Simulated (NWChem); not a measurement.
CH6F2N2Si; SMILES N[Si](N)(F)CF

```xyz
12

N      1.5435     0.1317     0.7195
Si     0.0122     0.4192     0.0182
N      0.0854     1.8166    -0.9689
F     -1.2089     0.7245     1.0429
C     -0.4242    -1.2198    -0.8321
F     -0.0766    -2.2762     0.0376
H      1.7409    -0.8075     1.0448
H      2.0162     0.8359     1.2719
H      0.8599     2.0085    -1.5881
H     -0.7158     2.4087    -1.1366
H      0.1335    -1.3597    -1.7677
H     -1.4932    -1.3075    -1.0652
```
Atoms are numbered in this order, from 1.

All runs: NWChem. Medium grid unless said otherwise, to which SCAN and Minnesota functionals are sensitive. Coordinates come from a B3LYP/6-31G* (spherical d) optimisation. B3LYP is NWChem's, with the RPA form of VWN correlation. Total energies of different functionals are on different scales.

```csv
level,energy (Ha),highest occupied level (eV),orbital gap (eV),dipole (D)
PBE/def2-TZVP,-640.1750,?,?,?
B3LYP/def2-TZVP,-640.7294,-7.43,7.84,2.67
M06-2X/def2-TZVP,-640.5555,-9.14,10.47,2.70
TPSSh/def2-TZVP,-640.7129,-6.85,7.34,2.63
Hartree-Fock/def2-TZVP,-638.3784,-11.30,14.65,2.88
"LDA (Slater exchange, VWN5)/def2-TZVP",-637.0198,-6.34,6.05,2.64
```

Problem. Some entries are withheld; supply them.

Solution. 
- PBE/def2-TZVP, highest occupied level (eV): -6.17
- PBE/def2-TZVP, orbital gap (eV): 6.10
- PBE/def2-TZVP, dipole (D): 2.56
